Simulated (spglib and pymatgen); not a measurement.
NdTaO4: monoclinic, a = 5.2477 Å, b = 5.6051 Å, c = 5.4401 Å, α = 90.00°, β = 96.68°, γ = 90.00°.

**Question.** Compute d for (-1 1 1) and (-1 1 0) and their interplanar angle.

**Answer.** d(-1 1 1) = 3.251 Å, d(-1 1 0) = 3.817 Å, angle between normals 36.8°; both lie in the zone [-1 -1 0].

**Question.** Compute d for (211) and (-1 2 2) and their interplanar angle.

**Answer.** d(211) = 2.086 Å, d(-1 2 2) = 1.874 Å, angle between normals 73.9°; both lie in the zone [0 -1 1].

**Question.** Give the spacings of the planes (013) and (1 3 -2) and the angle between them.

**Answer.** d(013) = 1.715 Å, d(1 3 -2) = 1.501 Å, angle between normals 104.6°; both lie in the zone [-11 3 -1].

The structure is the DFT-relaxed one (GGA, GGA+U or r2SCAN) of Materials Project entry mp-3203. (spglib and pymatgen; tolerance 0.01 Å.)
